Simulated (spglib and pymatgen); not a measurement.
Space group I4/mmm (No. 139); a = b = 3.645 Å, c = 8.897 Å, α = β = γ = 90.00°

| atom | site | symmetry | x | y | z |
|---|---|---|---|---|---|
| Lu | 2a | 4/mmm | 0.0000 | 0.0000 | 0.0000 |
| Au | 4e | 4mm | 0.0000 | 0.0000 | 0.3361 |

Question: List all atoms of the conventional cell.

Answer: 6 atoms, in fractional coordinates:

```csv
atom,x,y,z
Lu,0.0000,0.0000,0.0000
Lu,0.5000,0.5000,0.5000
Au,0.0000,0.0000,0.3361
Au,0.0000,0.0000,0.6639
Au,0.5000,0.5000,0.1639
Au,0.5000,0.5000,0.8361
```

Structure: Materials Project mp-1018152, relaxed with DFT. Worked out with spglib and pymatgen to 0.01 Å.
